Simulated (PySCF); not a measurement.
3-hydroxypropanenitrile (C3H5NO), SMILES N#CCCO. Coordinates come from a PBE-D3(BJ)/def2-SVP optimisation. One conformer was computed; it need not be the lowest.

Computed equilibrium geometry at PBE-D3(BJ)/def2-SVP (PySCF confirms it by a frequency run) as Cartesian coordinates in Å (one conformer of several):
```xyz
10

N      2.5497     0.2521     0.4088
C      1.4870    -0.1400     0.1101
C      0.1379    -0.5726    -0.2416
C     -0.9497     0.4707     0.1139
O     -2.2418    -0.0098    -0.1711
H      0.1078    -0.7908    -1.3319
H     -0.0950    -1.5245     0.2805
H     -0.9128     0.6715     1.2041
H     -0.7173     1.4339    -0.3995
H     -2.3480    -0.0246    -1.1399
```
